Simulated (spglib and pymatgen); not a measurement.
This cell was written in a non-standard basis with a shifted origin.

```cif
data_B16Dy4Re4
_chemical_formula_sum 'B16 Dy4 Re4'
_space_group_name_H-M_alt 'P 1'
_space_group_IT_number 1
_cell_length_a 6.98449
_cell_length_b 13.50690
_cell_length_c 12.11485
_cell_angle_alpha 137.445
_cell_angle_beta 81.083
_cell_angle_gamma 58.862
loop_
_space_group_symop_operation_xyz
  'x, y, z'
loop_
_atom_site_label
_atom_site_type_symbol
_atom_site_fract_x
_atom_site_fract_y
_atom_site_fract_z
_atom_site_occupancy
B1 B 0.93787 0.46738 0.80435 1
B2 B 0.15783 0.67270 0.37907 1
B3 B 0.82249 0.40914 0.97797 1
B4 B 0.31073 0.78459 0.11428 1
B5 B 0.78497 0.35549 0.06914 1
B6 B 0.86753 0.63662 0.70545 1
B7 B 0.19469 0.40063 0.61428 1
B8 B 0.22817 0.50346 0.47797 1
B9 B 0.85176 0.90237 0.45547 1
B10 B 0.28890 0.96523 0.95547 1
B11 B 0.24394 0.23771 0.72795 1
B12 B 0.28843 0.04210 0.87907 1
B13 B 0.90101 0.73945 0.56914 1
B14 B 0.80680 0.17485 0.22795 1
B15 B 0.80727 0.09798 0.30435 1
B16 B 0.27321 0.73094 0.20545 1
Dy1 Dy 0.14553 0.84635 0.71772 1
Dy2 Dy 0.14957 0.59433 0.96570 1
Dy3 Dy 0.94613 0.54575 0.21772 1
Dy4 Dy 0.95017 0.29373 0.46570 1
Re1 Re 0.22555 0.02491 0.45914 1
Re2 Re 0.90043 0.85003 0.95914 1
Re3 Re 0.19527 0.29005 0.22428 1
Re4 Re 0.87015 0.11517 0.72428 1
```

**Question.** What is the symmetry of this crystal? Give space group, standard cell and sites.

**Answer.** Orthorhombic, point group mmm, Pearson symbol oP24; the primitive cell holds 24 atoms. Sites, in one of the equivalent choices of origin:

Space group Pbam (No. 55); a = 5.972 Å, b = 11.561 Å, c = 3.622 Å, α = β = γ = 90.00°

```
atom  site  symmetry       x       y       z
----  ----  --------  ------  ------  ------
Dy      4g       ..m  0.1260  0.1503  0.0000
Re      4g       ..m  0.1326  0.4126  0.0000
B       4h       ..m  0.2874  0.3153  0.5000
B       4h       ..m  0.3638  0.4686  0.5000
B       4h       ..m  0.3863  0.0472  0.5000
B       4h       ..m  0.4774  0.1920  0.5000
```

Structure: Materials Project mp-1190368, relaxed with DFT. By spglib and pymatgen, symprec 0.01 Å.
